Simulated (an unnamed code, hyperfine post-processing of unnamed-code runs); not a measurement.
# A contact shift by hand: 31P in LiVP2HO8

A spin-polarised calculation (DFT, PBEsol+U, plane-wave PAW, default files (PAW set soft_2), collinear spin, scalar-relativistic; the unnamed code) with all V moments parallel (S = 0.5 each) puts a spin density ρ↑ − ρ↓ of 0.06853 e/Å³, counted along the moments, at one P nucleus (3 V through links of 132° (1), 148° (1) and 170° (1)). Take g = 2, spin-only moments and Θ = 0 K (a pure Curie law); γ/2π of 31P is 17.2515 MHz/T.

**Task.** Find the contact field, the hyperfine constant and the contact shift at 340 K and 250 K, supposing that the crystal is a paramagnet with these local moments at both.

1. A spin density ρ_s carries a moment density μB ρ_s, and the contact field is B_c = (2μ₀/3) μB ρ_s. For 1 e/Å³ that is 7.769 T, so B_c = 0.5324 T.

2. With H = A S·I summed over the ions, A = γB_c/(2πS) = 17.2515 × 0.5324 / 0.5 = 18.4 MHz.

3. In a field B0 the paramagnet reaches only a fraction of saturation, M/M_sat = g μB (S + 1) B0 / [3 k_B (T − Θ)]. At 340 K this is 1.9756e-03 per tesla, or 2.31 % at 11.7 T.

4. The shift is that fraction of B_c over B0, so B0 drops out: δ = 0.5324 × 1.9756e-03 × 10⁶ = 1050 ppm at 340 K.

5. At 250 K it scales by (340 − Θ)/(250 − Θ) = 1.360, to 1430 ppm.

6. The sign says that the spin at the nucleus is parallel to the V moments, as where half-filled orbitals delocalise onto the site. Over this level and the 2 others of the session's ladder with the same moment and an open gap (any hybrids aside), the field runs from 0.460 to 0.532 T. Orbital and pseudocontact parts are not included.

Measured cost of this study's runs, whether or not they are used above (unnamed code, LiVP2HO8, 26 atoms), all on 4 threads of Intel Xeon Platinum 8488C (Sapphire Rapids), shared host:

| run | level | k-mesh | cutoff | runs | wall time |
| --- | --- | --- | --- | --- | --- |
| relaxation of atoms and fields at the nuclei | PBEsol+U, spin-polarised | 5×3×3 | 420 eV | 1 | 2.9 min |
| SCF and fields at the nuclei | PBEsol+U, spin-polarised | 5×4×3 | 420 eV | 4 | 78 to 89 s each |
| SCF and fields at the nuclei | LDA+U, spin-polarised | 5×4×3 | 420 eV | 1 | 69 s |
| SCF and fields at the nuclei (altered settings) | PBEsol+U, spin-polarised | 5×4×3 | 550 eV | 1 | 2.2 min |

[Hosts, paths, dates, database ids (printed as entryN), source tags and the programs' standing remarks are cut or masked in the printed files.]
